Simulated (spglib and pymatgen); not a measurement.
An unreduced description of a crystal follows.

```xyz
7
Lattice="-0.7463 -0.7459 3.8645 1.6035 -6.2157 -2.9662 3.0530 6.3732 -0.2566" Properties=species:S:1:pos:R:3 pbc="T T T"
Cu     1.4906    -4.7264     0.0025
F      2.9509     5.0881     0.1025
F      2.2261    -1.2063    -1.2523
O      2.5885     1.9409    -0.5749
O      1.8637    -4.3535    -1.9297
Sr     2.0203    -0.1257     0.9928
Sr     2.4103     3.2617     1.7219
```

Find the space group, the conventional cell and the occupied Wyckoff positions.

Tetragonal, point group 4/mmm, Pearson symbol tI14; the primitive cell holds 7 atoms. Sites, in one of the equivalent choices of origin:

Space group I4/mmm (No. 139); a = 4.0060 Å, b = 4.0060 Å, c = 12.9585 Å, α = 90.00°, β = 90.00°, γ = 90.00°

```tsv
atom	site	symmetry	x	y	z
Sr	4e	4mm	0.0000	0.0000	0.3655
Cu	2a	4/mmm	0.0000	0.0000	0.0000
O	4c	mmm.	0.0000	0.5000	0.0000
F	4d	-4m2	0.0000	0.5000	0.2500
```

The structure is the DFT-relaxed one (GGA, GGA+U or r2SCAN) of Materials Project entry mp-1025280. By spglib and pymatgen, symprec 0.01 Å.
